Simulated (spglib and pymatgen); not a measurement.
```cif
data_Bi2NiZr6
_chemical_formula_sum 'Zr6 Ni1 Bi2'
_space_group_name_H-M_alt 'P-62m'
_space_group_IT_number 189
_space_group_name_Hall 'P -6 -2'
_cell_length_a 7.89282
_cell_length_b 7.89282
_cell_length_c 3.70192
_cell_angle_alpha 90.000
_cell_angle_beta 90.000
_cell_angle_gamma 120.000
loop_
_atom_site_label
_atom_site_type_symbol
_atom_site_symmetry_multiplicity
_atom_site_Wyckoff_symbol
_atom_site_fract_x
_atom_site_fract_y
_atom_site_fract_z
_atom_site_occupancy
Zr1 Zr 3 f 0.23620 0.23620 0.00000 1
Zr2 Zr 3 g 0.60566 0.60566 0.50000 1
Ni1 Ni 1 b 0.00000 0.00000 0.50000 1
Bi1 Bi 2 c 0.33333 0.66667 0.00000 1
```

**Question.** Decompose the zone-centre vibrations into irreducible representations and say which are IR or Raman active.

**Answer.** Point group -6m2, 9 atoms in the primitive cell, 27 modes. Γ = 2A1' + 2A2' + 7E' + A1'' + 4A2'' + 2E''. Acoustic: E' + A2''. IR active: 6E' + 3A2''. Raman active: 2A1' + 6E' + 2E''. Silent: 2A2' + A1''. (Labels as in phonopy's character tables, standard setting.)

**Question.** Can this crystal be polar, piezoelectric or chiral, and how many independent tensor components has it?

**Answer.** 
| Item | Result |
|---|---|
| Point group | -6m2 |
| Centre of inversion | no |
| Chiral (Sohncke) group | no |
| Spontaneous polarisation | forbidden |
| Dielectric tensor | 2 independent; non-zero ε11, ε22, ε33 |
| Piezoelectric tensor | 1 independent; non-zero d11, d12, d26 |
| Elastic tensor | 5 independent; non-zero C11, C12, C13, C22, C23, C33, C44, C55, C66 |

(Cartesian frame: a along x, b in the xy plane; Voigt indices.)

The structure is the DFT-relaxed one (GGA, GGA+U or r2SCAN) of Materials Project entry mp-1205899. Analysis: spglib and pymatgen, 0.01 Å.
